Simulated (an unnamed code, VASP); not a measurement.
# Cross-check of Ni2N between VASP and the unnamed code

One calculation is typed for both programs; each brings its own data sets and cutoff. How far apart do they land? The cell is invented: other elements were put on sites of a known structure type. It may not be a known or stable phase. The cell is taken from a series of VASP runs on this material, whose earlier steps may have relaxed, scaled or displaced it; both programs get it as it stands.

Program: the unnamed code. Level of theory: plane waves, with VASP 6.6.1 beside it; relaxation of cell and atoms at PBEsol with D3(BJ), DFT+U. Results are calculated unless marked as measured.

## 1. Starting point

Symmetry: P-3m1, No. 164, trigonal system. Conventional cell: a = 2.744 Å, b = 2.744 Å, c = 3.933 Å, α = 90.00°, β = 90.00°, γ = 120.00°. Nearest to Ni lie 3 N at 1.88 Å. Nearest to N lie 6 Ni at 1.88 Å. Farther neighbours and most contacts between anions are not listed.

## 2. The unnamed code: relaxation of cell and atoms, PBEsol with D3(BJ), DFT+U

The unnamed code runs on its default PAW (the set named soft_2) files.

The relaxed volume is the usual yardstick between codes: its relative difference is about their pressure difference at one cell divided by the bulk modulus.

The input, input.yaml:

```yaml
crystal:
  lattice:
    - [2.743869403, 0.0, 0.0]
    - [-1.3719347015, 2.3762606113, 0.0]
    - [0.0, 0.0, 3.9325609011]
  atoms:
    - { symbol: Ni, position: [0.66666667, 0.33333333, 0.741496223], spin: 1.0 }
    - { symbol: Ni, position: [0.33333333, 0.66666667, 0.258503777], spin: -1.0 }
    - { symbol: "N", position: [0.0, 0.0, 0.0] }
hamiltonian:
  xc: pbesol
  pseudopotentials: { kind: paw }
  dispersion: d3bj
  hubbard: { sites: [{ species: Ni, l: d, u_eff: 4.5 }] }
magnetization:
  spin_polarized: true
kpoints:
  mp_grid: { grid: [8, 8, 5] }
scf:
  occupations: { method: gaussian, width: 0.05 }
relax:
  f_tol: 0.01
  max_steps: 60
  cell: { stress_tol: 0.05 }
output:
  forces: true
  stress: true
  write_density: true
  write_potential: true
  elf: true
  volumetric_format: npy
```

On the command line:

```console
> dft run input.yaml --threads 4 --pin off --max-ram 9216MiB --backend cpu --events-out ev --progress --plain --runs-dir out
```

Numbers of over 12 decimals in the logs are rounded to 6 here.

Log:

```text
Ni: projections on atomic orbitals take those of the free atom [Ne] 3s2 3p6 3d8 4s2, of charge +0.00 (hamiltonian.pseudopotentials.projection_atoms); the dataset's partial waves leave at most 1.6e-6 of an orbital's norm unspanned inside its sphere
N: projections on atomic orbitals take those of the free atom [He] 2s2 2p3, of charge +0.00 (hamiltonian.pseudopotentials.projection_atoms); the dataset's partial waves leave at most 9.3e-9 of an orbital's norm unspanned inside its sphere
Engine: dft, x86_64-unknown-linux-gnu
Pseudopotentials: kind: paw
Pseudopotential: Ni, paw, valence charge 18, recommended cutoff 420 eV (normal), Ni.paw
Pseudopotential: N, paw, valence charge 5, recommended cutoff 420 eV (normal), N.paw
Functional definition: PBEsol
  exchange = pbesol_x
  correlation = pbesol_c
Crystal: 3 atoms, lattice volume = 25.641 Å³
Basis set: ecut = 420 eV, 487 PW (Γ), exchange–correlation on 40×40×54 points (8 copies of the dense FFT grid, shifted against one another)
Bands: 26, of which v1, the nominal top of the filled ones, is band 21 counted from 1 (20 counted from 0)
Symmetry: 6 space group operations
Space group: P3m1 (ITA 156), of the structure as read, at distance tolerance 2.9e-5 Å
Magnetic group: BNS 164.87 (UNI 1317), of the structure as read, at distance tolerance 2.9e-5 Å
k-points: 40 of 320 (time reversal used)
Non-local potential: Ni, projectors of the file, l = 0: 3, l = 1: 2, l = 2: 3, l = 3: 1
Non-local potential: N, projectors of the file, l = 0: 2, l = 1: 2, l = 2: 1
PAW form: soft (Blöchl's): semilocal exchange-correlation on the pseudo side does not see the compensation charge
PAW frozen core: Ni, regenerated for the run's functional, and the local potential with it (the file was generated under x = pbe(κ = 0.804, μ = 0.219515), c = pbe(β = 0.066725))
PAW frozen core: N, regenerated for the run's functional, and the local potential with it (the file was generated under x = pbe(κ = 0.804, μ = 0.219515), c = pbe(β = 0.066725))
PAW one-centre angular grid: Ni, 590 points (default); XC on 64 Gauss nodes
PAW one-centre angular grid: N, 110 points (default); XC on 64 Gauss nodes
Initial density: superposition of atomic densities (chi_scale 0.1, normalization cell, long waves kept (reshape's long-wave potential 0.04 eV rms))
Starting moments: Σ|m| = 2 μB on 2 of 3 sites
Starting magnetic order: antiferromagnet; an inversion exchanges its spin sublattices: spin-degenerate at every k-point
Initial wavefunctions: pseudopotential atomic-orbital guess
Functional: x = pbesol(κ = 0.804, μ = 0.123457), c = pbesol(β = 0.046)
SCF iter   1: F=—  HF=-11984.427313 eV  |F-HF|=—  |Δ(HF+E_count)|=         —  Δρ=1.22e-1 (↑1.22e-1 ↓1.22e-1)  dr2=8.47e0  dr2_m=1.02e0  M=0.000 μB ∫|m|=0.921 μB  β_m=0.30  ethr=3.10e-3  ⟨swp⟩=5.7  Hψ=7506  notcnv=0
preconditioner: auto → none  [metal: Δε(μ)=0.020 eV  Ē_g=12.049 eV  σ=0.050 eV  W_gap=0.22  n_scr=8 (ndim 8)  ℏωp=36.7 eV  f_vac=0.000  D(μ)=1.74/eV (n_scr^D=22)  sad-step TF]
SCF iter   2: F=—  HF=-11983.810831 eV  |F-HF|=—  |Δ(HF+E_count)|=   6.16e-1  Δρ=4.66e-2 (↑4.65e-2 ↓4.66e-2)  dr2=5.60e-1  dr2_m=3.21e-1  M=-0.000 μB ∫|m|=1.063 μB  β_m=0.30  ethr=3.10e-3  ⟨swp⟩=4.0  Hψ=4908  notcnv=0  defer=102
SCF iter   3: F=—  HF=-11983.899068 eV  |F-HF|=—  |Δ(HF+E_count)|=   8.82e-2  Δρ=3.34e-2 (↑3.34e-2 ↓3.34e-2)  dr2=1.38e-1  dr2_m=1.74e-1  M=-0.000 μB ∫|m|=1.054 μB  β_m=0.30  ethr=1.37e-3  ⟨swp⟩=2.0  Hψ=3056  notcnv=0  defer=104
SCF iter   4: F=—  HF=-11983.995217 eV  |F-HF|=—  |Δ(HF+E_count)|=   9.61e-2  Δρ=2.38e-2 (↑2.38e-2 ↓2.38e-2)  dr2=3.44e-2  dr2_m=1.05e-1  M=0.000 μB ∫|m|=1.032 μB  β_m=0.30  ethr=3.37e-4  ⟨swp⟩=2.0  Hψ=2332  notcnv=0  defer=104
SCF iter   5: F=—  HF=-11984.065964 eV  |F-HF|=—  |Δ(HF+E_count)|=   7.07e-2  Δρ=1.61e-2 (↑1.61e-2 ↓1.57e-2)  dr2=2.69e-3  dr2_m=5.71e-2  M=-0.000 μB ∫|m|=1.027 μB  β_m=0.30  ethr=8.40e-5  ⟨swp⟩=2.0  Hψ=3227  notcnv=0  defer=104
SCF iter   6: F=—  HF=-11984.117297 eV  |F-HF|=—  |Δ(HF+E_count)|=   5.13e-2  Δρ=1.36e-2 (↑1.03e-2 ↓1.36e-2)  dr2=5.66e-3  dr2_m=3.20e-2  M=0.003 μB ∫|m|=1.022 μB  β_m=0.30  ethr=6.57e-6  ⟨swp⟩=2.0  Hψ=3334  notcnv=0  defer=104
Mixer restart at iter 6: flushing history
spin-set hold released at iteration 6 (site moments contracting): the magnetisation degrees of freedom join the quasi-Newton model from the next iteration; the mixer history was flushed
SCF iter   7: F=—  HF=-11984.146691 eV  |F-HF|=—  |Δ(HF+E_count)|=   2.94e-2  Δρ=1.44e-2 (↑1.44e-2 ↓5.11e-3)  dr2=2.87e-2  dr2_m=1.91e-2  M=-0.011 μB ∫|m|=1.015 μB  β_m=0.53  ethr=6.57e-6  ⟨swp⟩=2.1  Hψ=3669  notcnv=0  defer=104
SCF iter   8: F=—  HF=-11984.242072 eV  |F-HF|=—  |Δ(HF+E_count)|=   9.54e-2  Δρ=3.94e-2 (↑2.89e-2 ↓3.94e-2)  dr2=9.74e-1  dr2_m=1.07e-2  M=0.044 μB ∫|m|=1.011 μB  β_m=0.15  ethr=6.57e-6  ⟨swp⟩=3.0  Hψ=4834  notcnv=0  defer=104  recentre
SCF iter   9: F=—  HF=-11984.168762 eV  |F-HF|=—  |Δ(HF+E_count)|=   7.33e-2  Δρ=5.17e-3 (↑5.17e-3 ↓4.79e-3)  dr2=1.79e-3  dr2_m=4.97e-3  M=-0.002 μB ∫|m|=1.018 μB  β_m=0.24  ethr=6.57e-6  ⟨swp⟩=2.4  Hψ=4690  notcnv=0  defer=104
[...]
SCF iter  20: F=—  HF=-11984.279193 eV  |F-HF|=—  |Δ(HF+E_count)|=   1.11e-3  Δρ=7.95e-4 (↑7.95e-4 ↓4.79e-4)  dr2=8.42e-5  dr2_m=8.29e-5  M=0.000 μB ∫|m|=1.406 μB  β_m=0.13  ethr=2.13e-7  ⟨swp⟩=3.0  Hψ=4417  notcnv=0  defer=100
SCF iter  21: F=—  HF=-11984.281171 eV  |F-HF|=—  |Δ(HF+E_count)|=   1.98e-3  Δρ=2.96e-4 (↑2.96e-4 ↓2.93e-4)  dr2=3.62e-5  dr2_m=8.71e-6  M=0.000 μB ∫|m|=1.449 μB  β_m=0.42  ethr=2.05e-7  ⟨swp⟩=2.0  Hψ=3827  notcnv=0  defer=100
SCF iter  22: F=—  HF=-11984.282425 eV  |F-HF|=—  |Δ(HF+E_count)|=   1.25e-3  Δρ=1.33e-4 (↑1.14e-4 ↓1.33e-4)  dr2=3.48e-6  dr2_m=2.66e-6  M=-0.000 μB ∫|m|=1.518 μB  β_m=0.44  ethr=8.83e-8  ⟨swp⟩=3.0  Hψ=4385  notcnv=0  defer=100
SCF iter  23: F=—  HF=-11984.282430 eV  |F-HF|=—  |Δ(HF+E_count)|=   4.89e-6  Δρ=7.16e-5 (↑7.16e-5 ↓6.52e-5)  dr2=1.22e-6  dr2_m=8.73e-7  M=0.000 μB ∫|m|=1.515 μB  β_m=0.49  ethr=8.48e-9  ⟨swp⟩=2.0  Hψ=3148  notcnv=0  defer=100
SCF iter  24: F=—  HF=-11984.282431 eV  |F-HF|=—  |Δ(HF+E_count)|=   5.59e-7  Δρ=4.88e-5 (↑4.88e-5 ↓4.46e-5)  dr2=3.92e-8  dr2_m=5.31e-7  M=0.000 μB ∫|m|=1.513 μB  β_m=0.63  ethr=2.44e-10  ⟨swp⟩=2.0  Hψ=6146  notcnv=0
iter 25 did not close the SCF: its close was put off for a magnetic moment that had not settled (scf_convergence_deferred on its scf_iter line)
SCF iter  25: F=-11984.282431 eV  HF=-11984.282431 eV  |F-HF|=1.82e-9  |Δ(HF+E_count)|=   4.46e-7  Δρ=9.98e-6 (↑9.95e-6 ↓9.98e-6)  dr2=2.02e-8  dr2_m=1.59e-8  M=0.000 μB ∫|m|=1.514 μB  β_m=0.81  ethr=9.56e-11  ⟨swp⟩=3.0  Hψ=5706  notcnv=0
iter 26 did not close the SCF: its close was put off for a magnetic moment that had not settled (scf_convergence_deferred on its scf_iter line)
SCF iter  26: F=-11984.282431 eV  HF=-11984.282431 eV  |F-HF|=6.42e-8  |Δ(HF+E_count)|=   1.44e-8  Δρ=1.69e-5 (↑1.69e-5 ↓9.28e-6)  dr2=7.71e-8  dr2_m=2.16e-8  M=0.000 μB ∫|m|=1.514 μB  β_m=0.71  ethr=4.92e-11  ⟨swp⟩=1.1  Hψ=6047  notcnv=0
SCF iter  27: F=—  HF=-11984.282431 eV  |F-HF|=—  |Δ(HF+E_count)|=   9.87e-8  Δρ=3.42e-5 (↑3.42e-5 ↓2.30e-5)  dr2=6.48e-7  dr2_m=1.43e-8  M=0.000 μB ∫|m|=1.514 μB  β_m=0.45  ethr=4.92e-11  ⟨swp⟩=2.9  Hψ=3925  notcnv=0  defer=100  recentre
SCF iter  28: F=-11984.282431 eV  HF=-11984.282431 eV  |F-HF|=2.33e-10  |Δ(HF+E_count)|=   8.43e-8  Δρ=1.52e-6 (↑1.14e-6 ↓1.52e-6)  dr2=1.57e-10  dr2_m=3.71e-10  M=0.000 μB ∫|m|=1.514 μB  ethr=4.92e-11  ⟨swp⟩=1.3  Hψ=6138  notcnv=0
SCF 1 converged in 28 iterations: F = -11984.282431 eV  dr2 = 1.57e-10
a single-point calculation of the run's input, under the relaxation's own `scf.mixing.negative_modes` where the relaxation goes by `scf.lower_state_search: light` itself or types `scf.max_iter`, was made at the relaxed geometry, from the atoms, in 28 SCF iterations in all. It converged +0.0 meV from the relaxation's final energy, with moments (0.67, -0.67, 0.00 Bohr magnetons, atom by atom), which does not count as lower, and the relaxation's result stands. No further magnetic order was relaxed to its end, and one can end lower (see `relax.adjacent_minimum`).
SCF converged after 9 iterations
Magnetization: -0.0000 μB (20.5000 up, 20.5000 down)
Absolute magnetization: 1.5142 μB (∫|ρ↑−ρ↓|, with the PAW one-centre terms)
Spin contamination: 0.5785 ħ² per cell (⟨S²⟩ above its minimum at these occupations)
Per-site moments (μB) at R_I (Å): [(0.670423, 0.795980), (-0.670425, 0.795981), (-3.5736917640943726e-7, 0.795980)]
Free energy (F): -11984.282431 eV
Harris-Foulkes:  -11984.282431 eV  (|F-HF|=3.64e-12)
Internal energy: -11984.279911 eV  (E = F + TS)
E sigma→0 (E₀):  -11984.281171 eV
Entropy (-TS):   -0.002520 eV (-0.840 meV/atom)
Fermi energy:    16.725388 eV
--- Per-component energies (eV) ---
  E_band       = -593.765034
  E_kinetic    = 696.374336
  E_local      = -7369.088810  (includes V_loc(G=0)·N_el)
  E_nonlocal   = 1331.798245
  E_hartree    = 3075.005017
  E_xc         = -227.309584
  E_vxc        = -293.188094  (∫ρ·V_xc dr)
  E_hubbard    = 3.891983  (on-site DFT+U / exact-exchange correction)
  E_vhub       = -31.451703  (the Hubbard potential's part of the band-sum identity)
  E_paw        = -3319.528184  (= ΣΔE_a)
  E_vpaw       = -1078.220159  (= ΣTr[D̂ρ^β])
  E_aug_tail   = 0.000962  (compensation charges beyond the density's cutoff)
  E_ewald      = -6174.915663
  E_disp       = -0.930891  (pairwise vdW)
  E_core_change = 0.422677  (= ΣΔE_core)
  E_smearing   = -0.002520  (= −TS)
  E_closure    = -0.000000  (closes the sum)
  Σ components = -11984.282431   (vs F -11984.282431, Δ=0.00e0)
--- Forces (eV/Å), atoms counted from 1 ---
  atom   1  Ni    -0.00000000     0.00000000     0.00241693
  atom   2  Ni    -0.00000000    -0.00000000    -0.00242287
  atom   3  N      0.00000000     0.00000000     0.00000523
  max |Σ_I F_I| component: 7.15e-7 eV/Å
--- Stress (GPa, compression-positive) ---
        0.031605      -0.000000       0.000000
        0.000000       0.031605      -0.000000
        0.000000      -0.000000       0.014220
  P = ⅓ Tr σ = 0.0258 GPa (0.258 kbar)
--- Band table (eV; the first three rows and the last of 80) ---
  k-point 0 ↑: bands = [... 17 lower, 13.8079, 14.5348, 14.5348, 15.9802, 19.3657, 19.3657, 25.5642, 28.2886, ... 1 higher]
  k-point 1 ↑: bands = [... 17 lower, 13.9226, 14.7912, 14.7912, 16.9545, 19.1781, 19.1781, 24.5853, 29.2205, ... 1 higher]
  k-point 2 ↑: bands = [... 17 lower, 14.1574, 15.1254, 15.1254, 18.3914, 18.8510, 18.8510, 23.2548, 30.8359, ... 1 higher]
  k-point 39 ↓: bands = [... 17 lower, 14.6845, 15.1249, 15.8678, 16.3288, 17.8282, 20.8452, 22.6085, 26.3122, ... 1 higher]
--- Relaxed structure (6 steps of the walk, 6 accepted, 2 SCFs on fresh bases) ---
  F+E_penalty+E_count = -11984.28243137 eV   max|allowed force component| = 2.423e-3 eV/Å   (the final SCF, on the basis selected at the relaxed cell)
  cell:  # Å, volume = 27.5190 Å³
    - [2.810258, 0, 9.613085282167706e-18]
    - [-1.405129, 2.433755, -4.806542641083852e-18]
    - [1.3777639434786406e-17, 0, 4.023558]
  atoms:
    - { symbol: Ni, position: [0.666667, 0.333333, 0.740398] }
    - { symbol: Ni, position: [0.333333, 0.666667, 0.259602] }
    - { symbol: N, position: [0, 0, -1.185055699870694e-7] }
```

The job ended after 22 s (4 threads of Intel Xeon 6975P-C (Granite Rapids), shared host; peak memory 0.47 GiB; 74 s of CPU time).

(Part 1 of 2 ends here.)

[Lines on the potential files, build, host, timing and source positions are cut from VASP's logs without a mark.]

[Logs are printed without paths, hosts, clocks, repeated set-up lines and the standing remarks that a program may print on its own settings, such as how far it seeks lower states.]

[Hosts, paths, dates, database ids (printed as entryN), source tags and the programs' standing remarks are cut or masked in the printed files.]
